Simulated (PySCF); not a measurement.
Gas-phase reaction: 3 CH2NH + 6 C → 3 HNC + C6H6

Method: PySCF energies plus ideal-gas RRHO corrections (1 bar). † marks an energy on the PBE0/def2-TZVP geometry and frequencies; other levels use their own. MP2 and CCSD(T) freeze the core. 6-31G* has spherical d functions here. Open shells (unrestricted): C (multiplicity 3); the rest are closed-shell singlets. Spin-orbit splitting is ignored; it lowers the true energy and changes the entropy of C. B3LYP is the form with VWN-RPA correlation. CH2NH: computed as isolated molecules; such fragments, hydroxides, amides, oligomers or adducts are transient or little studied in the gas. MP2 isn't extrapolated to the basis-set limit. CCSD(T) isn't extrapolated to the basis-set limit.

| level | ΔH°(298 K), kJ |
|---|---|
| B3LYP/6-31G* | -3840 |
| BLYP/def2-TZVP† | -3880 |
| CCSD(T)/def2-SVP† | [?] |
| MP2/def2-SVP† | -3972 |
| ωB97X-V/def2-TZVP† | [?] |

Q: Complete the blanks.

A: 
- CCSD(T)/def2-SVP†, ΔH°(298 K), kJ: -3788
- ωB97X-V/def2-TZVP†, ΔH°(298 K), kJ: -3899
